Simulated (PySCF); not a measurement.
SiH₂I₂, SMILES I[SiH2]I. Geometry: PBE-D3(BJ)/def2-SVP. The isomer is the one that the SMILES or the coordinates give; other isomers of the formula were not compared. The def2 effective core potentials stand for the cores of I; spin–orbit coupling is left out.

Computed equilibrium geometry at PBE-D3(BJ)/def2-SVP (PySCF confirms it by a frequency run) as bond lengths and angles, and its point group:
point group C2v.
Atoms: Si1 I2 I3 H4 H5. Bonded distances (Å): Si1–I2 2.460, Si1–I3 2.460, Si1–H4 1.498, Si1–H5 1.498. Bond angles (°): I2–Si1–I3 112.3, I2–Si1–H4 108.2, I2–Si1–H5 108.2, I3–Si1–H4 108.2, I3–Si1–H5 108.2, H4–Si1–H5 111.6.
